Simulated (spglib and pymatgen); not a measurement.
## RbTl(SO4)2 structure problem

An unreduced description of a crystal follows.

```xyz
12
Lattice="-2.1642 -2.0270 -3.8963 15.9003 2.1243 -6.8602 8.1121 -1.3521 -3.8023" Properties=species:S:1:pos:R:3 pbc="T T T"
O     15.8880     0.3810    -7.7032
O     10.9484     0.5725    -6.3755
O     17.7319    -0.5918   -12.1993
O     10.4394    -1.4083    -7.6811
O      6.2299     0.0834    -3.0855
O     13.5527     0.9282    -7.5493
O      8.7081    -0.2954    -6.4398
O     12.7217    -1.3541    -9.4345
Rb     7.3218    -2.7089    -7.4907
S     14.6831     0.1810    -6.9299
S      9.9130    -0.0953    -7.2131
Tl     4.3479    -1.0193    -3.6414
```

Q: Determine the space group and list the independent atoms.

A: Trigonal, point group 32, Pearson symbol hR12; the primitive cell holds 12 atoms. Sites, in one of the equivalent choices of origin:

Space group R32, hexagonal axes (No. 155); a = b = 4.896 Å, c = 25.825 Å, α = β = 90.00°, γ = 120.00°

| atom | site | symmetry | x | y | z |
|---|---|---|---|---|---|
| Rb | 3a | 32 | 0.0000 | 0.0000 | 0.0000 |
| Tl | 3b | 32 | 0.0000 | 0.0000 | 0.5000 |
| S | 6c | 3. | 0.0000 | 0.0000 | 0.2414 |
| O | 6c | 3. | 0.0000 | 0.0000 | 0.2974 |
| O | 18f | 1 | 0.2837 | 0.2884 | 0.2218 |

Structure: Materials Project mp-556120, relaxed with DFT. By spglib and pymatgen, symprec 0.01 Å.
